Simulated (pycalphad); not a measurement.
CALPHAD calculation (pycalphad, COST 507 light-alloy database (1999)), 1 atm. The data set is of 1999 and partly superseded. Phase fractions are per mole of atoms. Kinetics are ignored, which matters at the lower temperatures.

Q: Give the equilibrium state of Al-10.82Mg-5.17Li (at.%) at 77 °C.

A: FCC_A1, fraction 0.637, with 1.1 Mg, 0.49 Li at.%; ALMG_BETA, fraction 0.261, with 38.9 Mg, no Li at.%; ALLI, fraction 0.102, with <0.01 Mg, 47.7 Li at.%.

Q: Give the equilibrium state of Al-10.82Mg-5.17Li (at.%) at 502 °C.

A: 
```
T = 775.00 K, P = 101325 Pa, N = 1 mol of atoms
G = -32910 J/mol, H = 13533 J/mol, S = 59.93 J/(mol K)  (SER reference)
chemical potentials (J/mol): Al -29788, Mg -42503, Li -63563
phase             fraction      x(Al)      x(Mg)      x(Li)
FCC_A1              0.8824     0.8617     0.0882     0.0501
LIQUID              0.1176     0.6784     0.2581     0.0635
```

Database names, with the compositions (at.%) that they take in these runs: ALMG_BETA: Al 61 Mg 39; ALLI: Al 52 Li 47. FCC_A1 is fcc. An entry "none" or "no" means that the model of the phase leaves that element out.
